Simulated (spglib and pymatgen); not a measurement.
```
Ca6In2NF
1.0
    0.00000     4.98048     4.98048
    4.98048     0.00000     4.98048
    4.98048     4.98048     0.00000
Ca In N F
6 2 1 1
Cartesian
  7.57043   4.98048   4.98048
  2.39053   4.98048   4.98048
  4.98048   7.57043   4.98048
  4.98048   2.39053   4.98048
  4.98048   4.98048   7.57043
  4.98048   4.98048   2.39053
  2.49024   2.49024   2.49024
  7.47072   7.47072   7.47072
  0.00000   0.00000   0.00000
  4.98048   4.98048   4.98048
```

### Question
Give the reciprocal lattice vectors (with 2π) and the volume of the Brillouin zone.

### Answer
rows in 1/Å:
```
-0.6308   0.6308   0.6308
 0.6308  -0.6308   0.6308
 0.6308   0.6308  -0.6308
```

Zone volume 1.004 Å⁻³.

### Question
How many irreducible k-points remain of a Γ-centred 8×8×8 mesh, with time reversal?

### Answer
29 of 512.

Coordinates from mp-989404 of the Materials Project (computed, not measured). (spglib and pymatgen; tolerance 0.01 Å.)
